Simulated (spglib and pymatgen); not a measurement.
Simulated powder pattern, Cu Kα1, λ = 1.54056 Å (kinematic, ideal powder, no thermal factors, no anomalous dispersion; the 14 strongest lines at most, above 1 %, up to 2θ = 90°):

| 2θ (°) | I/Imax (%) |
|---|---|
| 23.20 | 14 |
| 24.73 | 30 |
| 28.86 | 19 |
| 34.16 | 66 |
| 35.11 | 84 |
| 35.39 | 100 |
| 45.08 | 38 |
| 50.71 | 20 |
| 54.61 | 18 |
| 62.75 | 14 |
| 63.18 | 17 |
| 66.24 | 21 |
| 71.25 | 22 |
| 81.11 | 12 |

**Question.** To which candidate does the pattern belong?
A. TePbO3, P4₁ (No. 76), a = b = 5.3503 Å, c = 11.9679 Å, α = β = γ = 90.00°
B. Zr5AlPb3, P6₃/mcm (No. 193), a = b = 8.8223 Å, c = 5.9561 Å, α = β = 90.00°, γ = 120.00°
C. K(Zr3Te4)4, P-1 (No. 2), a = 7.9751 Å, b = 11.1283 Å, c = 11.8209 Å, α = 118.05°, β = 109.70°, γ = 90.01°
D. Zr5TePb3, P6₃/mcm (No. 193), a = b = 8.8463 Å, c = 6.1830 Å, α = β = 90.00°, γ = 120.00°

**Answer.** D, Zr5TePb3, P6₃/mcm (No. 193), a = b = 8.8463 Å, c = 6.1830 Å, α = β = 90.00°, γ = 120.00°

Other candidates: TePbO3, DFT-relaxed, Materials Project mp-555021; Zr5AlPb3, DFT-relaxed, Materials Project mp-1106219; K(Zr3Te4)4, DFT-relaxed, Materials Project mp-1224116.

Coordinates from mp-1189342 of the Materials Project (computed, not measured). Worked out with spglib and pymatgen to 0.01 Å.
